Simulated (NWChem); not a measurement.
# C2H3AlF2; SMILES [CH]([Al]([F])[F])=C

```xyz
8

Al    -0.0282     0.4804     0.0000
F     -0.9296     1.8700     0.0000
F      1.6208     0.6538     0.0000
C     -0.7901    -1.2809     0.0000
C      0.0079    -2.3606     0.0000
H     -1.8750    -1.4486     0.0000
H     -0.3886    -3.3840     0.0000
H      1.1013    -2.2771     0.0000
```
Atoms are numbered in this order, from 1.

Computed with NWChem. Medium grid unless said otherwise, to which SCAN and Minnesota functionals are sensitive. The geometry was optimised at PBE0/def2-SVP. B3LYP is NWChem's, with the RPA form of VWN correlation. Total energies of different functionals are on different scales.

```json
[
 {"level": "B3LYP/def2-SVP", "energy (Ha)": "-519.9910", "highest occupied level (eV)": "-8.20", "orbital gap (eV)": "6.75", "dipole (D)": "2.38"},
 {"level": "PBE/def2-SVP", "energy (Ha)": "-519.5314", "highest occupied level (eV)": "-7.33", "orbital gap (eV)": "5.17", "dipole (D)": "2.29"},
 {"level": "TPSSh/def2-SVP", "energy (Ha)": "-519.9779", "highest occupied level (eV)": "-7.78", "orbital gap (eV)": "6.15", "dipole (D)": "2.31"},
 {"level": "N12/def2-SVP", "energy (Ha)": "-519.8672", "highest occupied level (eV)": "-7.13", "orbital gap (eV)": "5.15", "dipole (D)": "2.41"},
 {"level": "M06-L/def2-SVP", "energy (Ha)": "-519.9274", "highest occupied level (eV)": "-7.53", "orbital gap (eV)": "5.59", "dipole (D)": "2.35"},
 {"level": "BP86/def2-SVP", "energy (Ha)": "-519.9769", "highest occupied level (eV)": "-7.40", "orbital gap (eV)": "5.18", "dipole (D)": "2.28"},
 {"level": "OLYP/def2-SVP", "energy (Ha)": "-519.8805", "highest occupied level (eV)": "-7.15", "orbital gap (eV)": "5.20", "dipole (D)": "2.26"},
 {"level": "KT2/def2-SVP", "energy (Ha)": "-526.1215", "highest occupied level (eV)": "-7.32", "orbital gap (eV)": "5.16", "dipole (D)": "2.36"},
 {"level": "M05-2X/def2-SVP", "energy (Ha)": "-519.9388", "highest occupied level (eV)": "-9.79", "orbital gap (eV)": "9.45", "dipole (D)": "2.51"}
]
```
